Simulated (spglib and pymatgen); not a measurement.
Space group P6₃/mmc (No. 194); a = b = 3.9723 Å, c = 19.7953 Å, α = β = 90.00°, γ = 120.00°

| atom | site | symmetry | x | y | z |
|---|---|---|---|---|---|
| Y | 2a | -3m. | 0.0000 | 0.0000 | 0.0000 |
| Zn | 2d | -6m2 | 0.6667 | 0.3333 | 0.2500 |
| Zn | 4f | 3m. | 0.3333 | 0.6667 | 0.1288 |
| P | 4f | 3m. | 0.6667 | 0.3333 | 0.0847 |
| P | 2c | -6m2 | 0.3333 | 0.6667 | 0.2500 |

**Question.** How many optical modes are there at Γ, of which symmetry, and which show in IR and Raman spectra?

**Answer.** Point group 6/mmm, 14 atoms in the primitive cell, 42 modes. Γ = 2A1g + 4B1g + 2E1g + 4E2g + 5A2u + 3B2u + 5E1u + 3E2u. Acoustic: A2u + E1u. IR active: 4A2u + 4E1u. Raman active: 2A1g + 2E1g + 4E2g. Silent: 4B1g + 3B2u + 3E2u. (Labels as in phonopy's character tables, standard setting.)

Coordinates from mp-1207692 of the Materials Project (computed, not measured). By spglib and pymatgen, symprec 0.01 Å.
